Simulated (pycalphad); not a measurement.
Phase fractions of Li-16.39Al (wt.%)

All values are pycalphad results on the COST 507 light-alloy database (1999) (1 atm), not direct measurements. The data set is of 1999 and partly superseded. Phase fractions are per mole of atoms.

| T (°C) | liquid | AL4LI9 | bcc |
|---|---|---|---|
| 277 | 1.000 | - | - |
| 257 | 0.966 | 0.034 | - |
| 237 | 0.934 | 0.066 | - |
| 217 | 0.910 | 0.090 | - |
| 197 | 0.891 | 0.109 | - |
| 177 | 0.877 | 0.123 | - |
| 157 | - | 0.154 | 0.846 |
| 137 | - | 0.155 | 0.845 |
| 117 | - | 0.155 | 0.845 |
| 97 | - | 0.156 | 0.844 |
| 77 | - | 0.156 | 0.844 |
| 57 | - | 0.156 | 0.844 |
| 37 | - | 0.156 | 0.844 |

Database names, with the compositions (at.%) that they take in these runs: AL4LI9: Li 69 Al 31.
